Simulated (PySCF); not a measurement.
Br₃Si, SMILES Br[Si](Br)Br, multiplicity 2.

The structure is a stationary point at B3LYP-D3(BJ)/def2-SVP. The isomer is the one that the SMILES or the coordinates give; other isomers of the formula were not compared.

Two levels are set side by side: PBE/def2-TZVP (PySCF) and ωB97X/def2-TZVP (PySCF). Same geometry, gas phase. Differences are taken from unrounded values.

| quantity | ωB97X | PBE | PBE minus ωB97X |
|---|---|---|---|
| α-spin orbital gap (eV) | 10.02 | 3.83 | -6.18 |
| β-spin orbital gap (eV) | 8.71 | 2.72 | -6.00 |
| dipole moment (D) | 0.53 | 0.38 | -0.15 |
| mean polarisability (bohr³) | 86.1 | 90.5 | 4.4 |

Loosely held outer electrons make PBE densities more polarisable. Differences between two approximate levels are no errors against the true value.

Rough cost on one machine, each run with all the roots and properties that it gave: ωB97X against PBE within a factor of 2.
